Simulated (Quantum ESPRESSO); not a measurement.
**Quantum ESPRESSO run on the (100) slab of TaN (cut from a parent of space group no. 225; 8 atoms in the cell): self-consistent single point**

Level of theory: PBE, SSSP 1.1.2 efficiency (PBE) pseudopotentials (plane waves; Quantum ESPRESSO).

Input as run:

```fortran
&control
 calculation = 'scf'
 prefix = 'TaN'
 outdir = './out'
 pseudo_dir = './'
 tprnfor = .true.
 tstress = .true.
/
&system
 ibrav = 0
 nat = 8
 ntyp = 2
 ecutwfc = 45
 ecutrho = 360
 occupations = 'smearing'
 smearing = 'fd'
 degauss = 0.0073499
/
&electrons
 conv_thr = 1e-10
 mixing_beta = 0.2
/
ATOMIC_SPECIES
N     14.0070  N.pbe-n-radius_5.UPF
Ta   180.9479  Ta_pbe_v1.uspp.F.UPF
ATOMIC_POSITIONS angstrom
N     0.000000000    0.000000000    7.211294667
N    -1.582094000    1.582094000    5.000000635
N     0.000000000    0.000000000   11.633899365
N    -1.582094000    1.582094000    9.422605333
Ta    0.000000000    0.000000000    5.000000635
Ta   -1.582094000    1.582094000    7.211294667
Ta    0.000000000    0.000000000    9.422605333
Ta   -1.582094000    1.582094000   11.633899365
K_POINTS automatic
12 12 1  0 0 0
CELL_PARAMETERS angstrom
   3.164188000     0.000000000     0.000000000
  -3.164188000     3.164188000     0.000000000
   0.000000000     0.000000000    16.633900000
```

The program printed (abridged):

```
     Message from routine setup:
     using ibrav=0 with symmetry is DISCOURAGED, use correct ibrav instead
     G-vector sticks info
     --------------------
     sticks:   dense  smooth     PW     G-vecs:    dense   smooth      PW
     Sum        1033     509    161               129517    45867    7795

     bravais-lattice index     =            0
     lattice parameter (alat)  =       5.9794  a.u.
     unit-cell volume          =    1123.8678 (a.u.)^3
     number of atoms/cell      =            8
     number of atomic types    =            2
     number of electrons       =        72.00
     number of Kohn-Sham states=           43
     kinetic-energy cutoff     =      45.0000  Ry
     charge density cutoff     =     360.0000  Ry
     scf convergence threshold =      1.0E-10
     mixing beta               =       0.2000
     number of iterations used =            8  plain     mixing
     Exchange-correlation= SLA  PW   PBE  PBE
                           (   1   4   3   4   0   0   0)

     crystal axes: (cart. coord. in units of alat)
               a(1) = (   1.000000   0.000000   0.000000 )
               a(2) = (  -1.000000   1.000000   0.000000 )
               a(3) = (   0.000000   0.000000   5.256925 )

     reciprocal axes: (cart. coord. in units 2 pi/alat)
               b(1) = (  1.000000  1.000000 -0.000000 )
               b(2) = (  0.000000  1.000000  0.000000 )
               b(3) = (  0.000000 -0.000000  0.190225 )

     ./N.pbe-n-radius_5.UPF
     Pseudo is Ultrasoft + core correction, Zval =  5.0
     Using radial grid of 1085 points,  4 beta functions with:
     Q(r) pseudized with 0 coefficients

     ./Ta_pbe_v1.uspp.F.UPF
     Pseudo is Ultrasoft + core correction, Zval = 13.0
     Using radial grid of  921 points,  7 beta functions with:
     Q(r) pseudized with  6 coefficients,  rinner =    1.300   1.300   1.300
                                                       1.300   1.300   1.300
                                                       1.300

     atomic species   valence    mass     pseudopotential
     N                 5.00    14.00700     N ( 1.00)
     Ta               13.00   180.94790     Ta( 1.00)

     16 Sym. Ops., with inversion, found ( 8 have fractional translation)

   Cartesian axes

     site n.     atom                  positions (alat units)
         1        N      tau(   1) = (   0.0000000   0.0000000   2.2790348  )
         2        N      tau(   2) = (  -0.5000000   0.5000000   1.5801844  )
         3        N      tau(   3) = (   0.0000000   0.0000000   3.6767409  )
         4        N      tau(   4) = (  -0.5000000   0.5000000   2.9778905  )
         5        Ta     tau(   5) = (   0.0000000   0.0000000   1.5801844  )
         6        Ta     tau(   6) = (  -0.5000000   0.5000000   2.2790348  )
         7        Ta     tau(   7) = (   0.0000000   0.0000000   2.9778905  )
         8        Ta     tau(   8) = (  -0.5000000   0.5000000   3.6767409  )

     number of k points=    28  Fermi-Dirac smearing, width (Ry)=  0.0073
                       cart. coord. in units 2pi/alat
        k(    1) = (   0.0000000   0.0000000   0.0000000), wk =   0.0138889
        k(    2) = (   0.0000000   0.0833333   0.0000000), wk =   0.0555556
        k(    3) = (   0.0000000   0.1666667   0.0000000), wk =   0.0555556
   [... 25 lines left out ...]

     Dense  grid:   129517 G-vectors     FFT dimensions: (  40,  54, 192)

     Smooth grid:    45867 G-vectors     FFT dimensions: (  25,  40, 135)

     Initial potential from superposition of free atoms

     starting charge      71.9955, renormalised to      72.0000

     negative rho (up, down):  3.782E-01 0.000E+00

     Self-consistent Calculation

     iteration #  1     ecut=    45.00 Ry     beta= 0.20
     Davidson diagonalization with overlap
     ethr =  1.00E-02,  avg # of iterations =  2.0

     negative rho (up, down):  3.816E-01 0.000E+00

     total energy              =    -648.24407500 Ry
     estimated scf accuracy    <       3.17852247 Ry

     iteration #  2     ecut=    45.00 Ry     beta= 0.20
     Davidson diagonalization with overlap
     ethr =  4.41E-03,  avg # of iterations =  3.8

     negative rho (up, down):  3.829E-01 0.000E+00

     total energy              =    -648.19345934 Ry
     estimated scf accuracy    <       4.62216998 Ry

     iteration #  3     ecut=    45.00 Ry     beta= 0.20
     Davidson diagonalization with overlap
     ethr =  4.41E-03,  avg # of iterations =  2.4

     negative rho (up, down):  3.870E-01 0.000E+00

     total energy              =    -648.54153326 Ry
     estimated scf accuracy    <       0.81472897 Ry

   [... 19 blocks of this kind left out ...]

     iteration # 23     ecut=    45.00 Ry     beta= 0.20
     Davidson diagonalization with overlap
     ethr =  1.14E-12,  avg # of iterations =  4.3

     negative rho (up, down):  3.980E-01 0.000E+00

     total energy              =    -648.63227550 Ry
     estimated scf accuracy    <          2.3E-10 Ry

     iteration # 24     ecut=    45.00 Ry     beta= 0.20
     Davidson diagonalization with overlap
     ethr =  3.25E-13,  avg # of iterations =  4.2

     negative rho (up, down):  3.980E-01 0.000E+00

     End of self-consistent calculation

          k = 0.0000 0.0000 0.0000 (  5731 PWs)   bands (ev):

   -60.2223 -60.2218 -60.1076 -60.0765 -26.9358 -26.8458 -26.6367 -26.6133
   -26.6133 -26.5504 -26.5504 -26.4732 -26.4732 -26.4093 -26.4077 -26.4077
    -8.7804  -8.0226  -7.2881  -7.1287   2.0227   2.4371   4.1422   4.5296
     4.6105   4.6105   4.7863   4.7863   4.8764   5.3956   5.6438   5.6438
     6.0141   6.0141   6.4483   7.2533   8.3979   8.3979   8.6200   9.6412
     9.7889   9.9682   9.9682

          k = 0.0000 0.0833 0.0000 (  5743 PWs)   bands (ev):

   -60.2212 -60.2208 -60.1063 -60.0762 -26.9281 -26.8524 -26.6723 -26.6294
   -26.6069 -26.5462 -26.5441 -26.5131 -26.4715 -26.4297 -26.4080 -26.3959
    -8.6839  -7.9410  -7.2058  -7.0454   1.9664   2.3645   3.7782   3.9767
     4.3101   4.3684   4.5166   4.6638   4.9679   5.2306   5.3675   5.5896
     5.6357   6.1567   6.9489   7.6306   8.3323   8.3788   8.6930   9.8434
     9.8703   9.9216  10.2981

   [... 26 blocks of this kind left out ...]

     the Fermi energy is     9.3507 ev

!    total energy              =    -648.63227550 Ry
     estimated scf accuracy    <          2.3E-11 Ry
     smearing contrib. (-TS)   =      -0.01084113 Ry
     internal energy E=F+TS    =    -648.62143438 Ry

     The total energy is F=E-TS. E is the sum of the following terms:
     one-electron contribution =   -2211.79494792 Ry
     hartree contribution      =    1122.33351276 Ry
     xc contribution           =    -190.59303111 Ry
     ewald contribution        =     631.43303189 Ry

     convergence has been achieved in  24 iterations

     negative rho (up, down):  3.980E-01 0.000E+00

     Forces acting on atoms (cartesian axes, Ry/au):

     atom    1 type  1   force =     0.00000000    0.00000000   -0.03907345
     atom    2 type  1   force =     0.00000000    0.00000000   -0.04461142
     atom    3 type  1   force =     0.00000000    0.00000000    0.04461142
     atom    4 type  1   force =     0.00000000    0.00000000    0.03907345
     atom    5 type  2   force =     0.00000000    0.00000000    0.08827659
     atom    6 type  2   force =     0.00000000    0.00000000   -0.03185579
     atom    7 type  2   force =     0.00000000    0.00000000    0.03185579
     atom    8 type  2   force =     0.00000000    0.00000000   -0.08827659

     Total force =     0.157000     Total SCF correction =     0.000008

     negative rho (up, down):  3.980E-01 0.000E+00
          total   stress  (Ry/bohr**3)                   (kbar)     P=     -106.17
  -0.00095371  -0.00000000   0.00000000         -140.30       -0.00        0.00
  -0.00000000  -0.00095371   0.00000000           -0.00     -140.30        0.00
   0.00000000   0.00000000  -0.00025782            0.00        0.00      -37.93

   JOB DONE.
```

The run converged in 24 iterations.

The starting cell comes from a database of computed structures (which also holds hypothetical and non-ambient phases and stackings), without a prior relaxation at this level. The slab is cut from that crystal, and its faces are unrelaxed. Its lattice was rescaled in the plane by a random factor within 2.5 % of one. Spin polarisation is off. Forces in this geometry exceed 1 eV/Å.

Cost on one core of a shared machine: roughly 8 min.
